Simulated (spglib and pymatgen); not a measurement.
Total pair distribution g(r) of the ideal crystal, all pairs weighted alike, broadened by a Gaussian of σ = 0.08 Å:

```
r (Å) | g(r)
      2.0 |  0.00
      2.1 | # 0.16
      2.2 | ############# 1.69
      2.3 | ############################## 3.87
      2.4 | ############## 1.86
      2.5 | # 0.19
      2.6 | # 0.08
      2.7 | ##### 0.62
      2.8 | ########### 1.48
      2.9 | ####### 0.96
      3.0 | #### 0.56
      3.1 | ################### 2.40
      3.2 | ############################ 3.61
      3.3 | ############ 1.53
      3.4 | # 0.18
      3.5 | ## 0.21
      3.6 | ####### 0.95
      3.7 | ####### 0.94
      3.8 | ## 0.26
      3.9 | ##### 0.68
      4.0 | ############ 1.60
      4.1 | ###### 0.80
      4.2 | # 0.16
      4.3 | ##### 0.62
      4.4 | ######## 1.09
      4.5 | ####### 0.96
      4.6 | ############### 1.88
      4.7 | ########## 1.27
      4.8 | #### 0.49
      4.9 | ### 0.45
      5.0 | ##### 0.60
      5.1 | ############ 1.53
      5.2 | ########## 1.23
      5.3 | ### 0.40
      5.4 | ##### 0.66
      5.5 | #### 0.58
      5.6 | ###### 0.74
      5.7 | ############ 1.61
      5.8 | ############### 1.97
      5.9 | ############# 1.61
      6.0 | ######### 1.11
```

**Question.** Which structure gives this pair distribution?
(A) Ca(CoSi)2, I4/mmm (No. 139), a = b = 3.8701 Å, c = 9.8765 Å, α = β = γ = 90.00°
(B) Ca(CoAs)2, I4/mmm (No. 139), a = b = 4.0087 Å, c = 10.0940 Å, α = β = γ = 90.00°
(C) K(CoAs)2, I4/mmm (No. 139), a = b = 3.7399 Å, c = 13.6398 Å, α = β = γ = 90.00°

**Answer.** B, Ca(CoAs)2, I4/mmm (No. 139), a = b = 4.0087 Å, c = 10.0940 Å, α = β = γ = 90.00°

Other candidates: K(CoAs)2, DFT-relaxed, Materials Project mp-569408; Ca(CoSi)2, DFT-relaxed, Materials Project mp-1070152.

Coordinates from mp-569298 of the Materials Project (computed, not measured). Worked out with spglib and pymatgen to 0.01 Å.
